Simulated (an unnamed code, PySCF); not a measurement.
Two conformers of C3H5NO (SMILES N#CCCO), B3LYP-D3(BJ)/def2-TZVP minima.
Conformer 1 (charge 0, multiplicity 1):
```xyz
10

N      2.15971     1.31432     0.46263
C      1.47669     0.42671     0.20096
C      0.54194    -0.64476    -0.12037
C     -0.90899    -0.20442     0.13701
O     -1.29292     0.88515    -0.67367
H      0.78206    -1.52338     0.48362
H      0.66235    -0.91389    -1.17164
H     -1.04105     0.01756     1.20124
H     -1.57178    -1.02929    -0.12331
H     -0.80801     1.67199    -0.39648
```
Conformer 2 (charge 0, multiplicity 1):
```xyz
10

N      2.8358    -0.6321    -0.0433
C      1.8275    -0.0799    -0.0316
C      0.5348     0.5911    -0.0163
C     -0.6227    -0.4051     0.0159
O     -1.8115     0.3687     0.0271
H      0.4776     1.2434     0.8575
H      0.4462     1.2230    -0.9024
H     -0.5427    -1.0331     0.9095
H     -0.5734    -1.0547    -0.8645
H     -2.5716    -0.2214     0.0480
```

No zero-point or thermal terms.

Rows in 6-31G* carry no dispersion term and start afresh at each structure (6-31G* with six Cartesian d functions).

The values were computed with the unnamed code with Gaussian orbitals; PySCF for 6-31G* rows, the dispersion terms. Values without a source in brackets are computed.

Q: Give the electronic energy of conformer 2 less that of conformer 1 at the level SVWN5/def2-TZVPP.

A: 57 meV
